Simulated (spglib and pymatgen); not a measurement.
Space group Pnma (No. 62); a = 5.3984 Å, b = 7.5614 Å, c = 5.2059 Å, α = 90.00°, β = 90.00°, γ = 90.00°

| atom | site | symmetry | x | y | z |
|---|---|---|---|---|---|
| Ti | 4a | -1 | 0.0000 | 0.0000 | 0.0000 |
| Mn | 4c | .m. | 0.4476 | 0.2500 | 0.0123 |
| O | 4c | .m. | 0.0436 | 0.2500 | 0.8883 |
| O | 8d | 1 | 0.1946 | 0.0586 | 0.3095 |

Decompose the zone-centre vibrations into irreducible representations and say which are IR or Raman active.

Point group mmm, 20 atoms in the primitive cell, 60 modes. Γ = 7Ag + 5B1g + 7B2g + 5B3g + 8Au + 10B1u + 8B2u + 10B3u. Acoustic: B1u + B2u + B3u. IR active: 9B1u + 7B2u + 9B3u. Raman active: 7Ag + 5B1g + 7B2g + 5B3g. Silent: 8Au. (Labels as in phonopy's character tables, standard setting.)

State what symmetry allows for the dielectric, piezoelectric and elastic tensors.


| Property | Result |
|---|---|
| Point group | mmm |
| Centre of inversion | yes |
| Chiral (Sohncke) group | no |
| Spontaneous polarisation | forbidden |
| Dielectric tensor | 3 independent; non-zero ε11, ε22, ε33 |
| Piezoelectric tensor | all zero |
| Elastic tensor | 9 independent; non-zero C11, C12, C13, C22, C23, C33, C44, C55, C66 |

(Cartesian frame: a along x, b in the xy plane; Voigt indices.)

Coordinates from mp-556925 of the Materials Project (computed, not measured). Worked out with spglib and pymatgen to 0.01 Å.
